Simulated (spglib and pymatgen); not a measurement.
## MoPRu structure problem

MoPRu: orthorhombic, a = 6.0075 Å, b = 3.8747 Å, c = 6.9392 Å, α = 90.00°, β = 90.00°, γ = 90.00°.

### Question
Give the spacings of the planes (311) and (032) and the angle between them.

### Answer
d(311) = 1.723 Å, d(032) = 1.210 Å, angle between normals 59.8°; both lie in the zone [-1 -6 9].

### Question
Compute d for (-2 3 2) and (-2 0 3) and their interplanar angle.

### Answer
d(-2 3 2) = 1.123 Å, d(-2 0 3) = 1.833 Å, angle between normals 61.0°; both lie in the zone [926].

### Question
Compute d for (-1 2 0) and (-1 3 3) and their interplanar angle.

### Answer
d(-1 2 0) = 1.844 Å, d(-1 3 3) = 1.108 Å, angle between normals 29.2°; both lie in the zone [6 3 -1].

Structure: Materials Project mp-22451, relaxed with DFT. Analysis: spglib and pymatgen, 0.01 Å.
